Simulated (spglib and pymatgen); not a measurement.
Space group Fm-3m (No. 225); a = b = c = 7.7077 Å, α = β = γ = 90.00°

```json
[
 {"atom": "Zn", "site": "24d", "symmetry": "m.mm", "x": "0.0000", "y": "0.2500", "z": "0.2500"},
 {"atom": "Zn", "site": "4b", "symmetry": "m-3m", "x": "0.5000", "y": "0.5000", "z": "0.5000"},
 {"atom": "Mo", "site": "4a", "symmetry": "m-3m", "x": "0.0000", "y": "0.0000", "z": "0.0000"}
]
```

Question: What layers does a cut along (001) meet, and what is the surface unit cell?

Answer: Surface mesh 5.450 Å × 5.450 Å, angle 90.0°, area 29.70 Å². The stacking repeats (up to a lateral shift) every 3.854 Å. Layers (atoms within 0.1 Å grouped), per mesh:

| layer | height (Å) | atoms | gap to next (Å) |
|---|---|---|---|
| 1 | 0.00 | Zn4 | 1.93 |
| 2 | 1.93 | Mo Zn3 | 1.93 |

The structure is the DFT-relaxed one (GGA, GGA+U or r2SCAN) of Materials Project entry mp-644500. By spglib and pymatgen, symprec 0.01 Å.
